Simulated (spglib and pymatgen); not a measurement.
Nd2P3Au in P2₁/c

```cif
data_Au4Nd8P12
_chemical_formula_sum 'Nd8 P12 Au4'
_space_group_name_H-M_alt 'P21/c'
_space_group_IT_number 14
_space_group_name_Hall '-P 2ybc'
_cell_length_a 4.19155
_cell_length_b 7.77052
_cell_length_c 16.71815
_cell_angle_alpha 90.000
_cell_angle_beta 104.039
_cell_angle_gamma 90.000
loop_
_space_group_symop_operation_xyz
  'x, y, z'
  '-x, -y, -z'
  '-x, y+1/2, -z+1/2'
  'x, -y+1/2, z+1/2'
loop_
_atom_site_label
_atom_site_type_symbol
_atom_site_symmetry_multiplicity
_atom_site_Wyckoff_symbol
_atom_site_fract_x
_atom_site_fract_y
_atom_site_fract_z
_atom_site_occupancy
Nd1 Nd 4 e 0.44077 0.39522 0.20118 1
Nd2 Nd 4 e 0.25809 0.76870 0.02512 1
P1 P 4 e 0.34441 0.11632 0.08597 1
P2 P 4 e 0.17862 0.03603 0.40655 1
P3 P 4 e 0.00771 0.20491 0.29908 1
Au1 Au 4 e 0.09019 0.51766 0.34533 1
```

Q: How many optical modes are there at Γ, of which symmetry, and which show in IR and Raman spectra?

A: Point group 2/m, 24 atoms in the primitive cell, 72 modes. Γ = 18Ag + 18Bg + 18Au + 18Bu. Acoustic: Au + 2Bu. IR active: 17Au + 16Bu. Raman active: 18Ag + 18Bg. Silent: none. (Labels as in phonopy's character tables, standard setting.)

Coordinates from mp-29972 of the Materials Project (computed, not measured). By spglib and pymatgen, symprec 0.01 Å.
